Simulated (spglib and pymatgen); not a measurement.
Space group P6₃/mcm (No. 193); a = 8.395 Å, b = 8.395 Å, c = 5.706 Å, α = 90.00°, β = 90.00°, γ = 120.00°

| atom | site | symmetry | x | y | z |
|---|---|---|---|---|---|
| Hf | 4d | 3.2 | 0.3333 | 0.6667 | 0.0000 |
| Hf | 6g | m2m | 0.2459 | 0.2459 | 0.7500 |
| Sn | 6g | m2m | 0.3926 | 0.3926 | 0.2500 |

Problem. Describe the stacking of atomic layers parallel to (001) and the surface mesh of an ideal cut.

Solution. Surface mesh 8.395 Å × 8.395 Å, angle 120.0°, area 61.03 Å². The stacking repeats (up to a lateral shift) every 5.706 Å. Layers (atoms within 0.1 Å grouped), per mesh:

| layer | height (Å) | atoms | gap to next (Å) |
|---|---|---|---|
| 1 | 0.00 | Hf2 | 1.43 |
| 2 | 1.43 | Hf3 Sn3 | 1.43 |
| 3 | 2.85 | Hf2 | 1.43 |
| 4 | 4.28 | Hf3 Sn3 | 1.43 |

Structure: Materials Project mp-21104, relaxed with DFT. By spglib and pymatgen, symprec 0.01 Å.
